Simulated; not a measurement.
## Converging the k-point mesh: HgI2 (Cm, 6 atoms in the cell)

```
CELL_PARAMETERS angstrom
      2.47054    -3.70807     0.00000
      2.47054     3.70807     0.00000
      0.00000     0.00000    13.92668
ATOMIC_POSITIONS crystal
  Hg 0.65651 0.34349 0.00484
  Hg 0.34349 0.65651 0.50125
  I  0.60265 0.39735 0.63110
  I  0.39735 0.60265 0.13110
  I  0.08497 0.91503 0.37094
  I  0.91503 0.08497 0.87094
```

Method: PBEsol, default PAW files made with PBE (plane waves).

Base settings: basis.ecutwfc = 420 eV; kpoints.mp_grid.grid = 5 5 1; hamiltonian.xc = pbesol; hamiltonian.pseudopotentials = {kind: paw} (the program's default PAW files); scf.occupations.method = fermi_dirac; scf.occupations.width = 0.02 eV.

The second cell is the first with its lattice scaled by 0.98.

Only quantities that move along the ladder and can be compared are tabulated.

The count of work is k-points × plane waves × bands × iterations; it is no time. Core times come from one kind of shared machine, to one figure; runs under 30 s give none.

The starting cell comes from a database of computed structures (which also holds hypothetical and non-ambient phases and stackings), without a prior relaxation at this level. Its lattice was rescaled by up to half a per cent. One atom was moved a little off its site on purpose. Spin-orbit coupling is off. The program's pressure includes its estimate of the finite-basis (Pulay) stress.

```tsv
kpoints.mp_grid.grid	free energy less the last step's (meV/atom)	energy of the compressed cell less the first (meV/atom)	pressure (GPa)	largest difference of a force vector from the last step's (eV/Å)	gap on the mesh (eV)	count of work / last	core time / last (rough)
2 2 1	152.74	30.35	0.97	0.105	2.125	0.0087	–
3 3 1	20.83	8.66	-0.30	0.020	2.182	0.012	–
4 4 1	5.46	5.24	-0.49	0.018	2.161	0.020	–
5 5 1	3.00	4.49	-0.53	0.018	2.204	0.026	–
4 4 2	2.99	4.75	-0.52	0.002	2.128	0.041	–
5 5 2	0.53	3.98	-0.56	0.000	2.170	0.052	–
6 6 2	0.11	3.82	-0.57	0.000	2.130	0.075	0.07
7 7 2	0.03	3.78	-0.57	0.000	2.170	0.093	0.09
8 8 3	0.00	3.77	-0.57	0.000	2.130	0.17	0.2
9 9 3	0.00	3.76	-0.57	0.000	2.163	0.20	0.2
10 10 3	0.00	3.77	-0.57	0.000	2.130	0.25	0.2
12 12 4	0.00	3.76	-0.57	0.000	2.130	0.48	0.5
13 13 4	0.00	3.76	-0.57	0.000	2.146	0.55	0.6
14 14 5	0.00	3.76	-0.57	0.000	2.129	0.77	0.8
16 16 5	0.00	3.76	-0.57	0.000	2.129	1.0	1
```

Coarsest kpoints.mp_grid.grid that holds the forces within 0.01 eV/Å of the last step, with all finer ones: 4 4 2, at 0.041 of the last step's count of work; the step before is off by 0.018 eV/Å.

Coarsest kpoints.mp_grid.grid that holds the energy of the compressed cell less the first within 2 meV/atom of the last step, with all finer ones: 4 4 1, at 0.020 of the last step's count of work; the step before is off by 4.9 meV/atom.

Coarsest kpoints.mp_grid.grid that holds the pressure within 0.2 GPa of the last step, with all finer ones: 4 4 1, at 0.020 of the last step's count of work; the step before is off by 0.28 GPa.

The energy difference between the two cells stays within 1 meV/atom of the last step's from 5 5 1 on, the total only from 5 5 2 on: much of the error is common to both cells and cancels.

Two neighbours can agree and both be off: 5 5 1 and 4 4 2 differ by 0.02 meV/atom in the free energy, yet lie about 3.0 meV/atom from the last step.

The gap on the mesh jumps up and down from mesh to mesh; it is no smooth measure of convergence.

Keys are those of the program.
